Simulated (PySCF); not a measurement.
Series CXY, Y = H, computed as singlets and as triplets. Isolated molecules, 0 K electronic values unless said otherwise. One relaxed conformer stands for each flexible species; it need not be the lowest. Strings in code marks are SMILES.

The HOMO from two functionals at the same geometries (PBE0-D3(BJ)/def2-TZVP), both in PySCF: PBE-D3(BJ)/def2-TZVP and PBE0-D3(BJ)/def2-TZVP. 

| species | PBE-D3(BJ)/def2-TZVP (eV) | PBE0-D3(BJ)/def2-TZVP (eV) |
|---|---|---|
| X = hydroxy, multiplicity 1 (`[CH]O` (lower singlet; H–C–O–H torsion 0°)) | -4.98 | -6.41 |
| X = amino, multiplicity 1 (`[CH]N` (lower singlet)) | -4.57 | -5.95 |
| X = mercapto, multiplicity 1 (`[CH]S` (lower singlet; H–C–S–H torsion 0°)) | -5.54 | -6.86 |
| X = formyl, multiplicity 1 (`[CH]C=O` (singlet; the order of the spin states depends on the level; H–C–C–O torsion 83°)) | -5.65 | -6.93 |

Over these rows, drawn at random from the members with no instability flagged (it was tested for open shells, ions and some series alone), PBE minus PBE0-D3(BJ): mean +1.36 eV, from +1.28 eV to +1.42 eV.
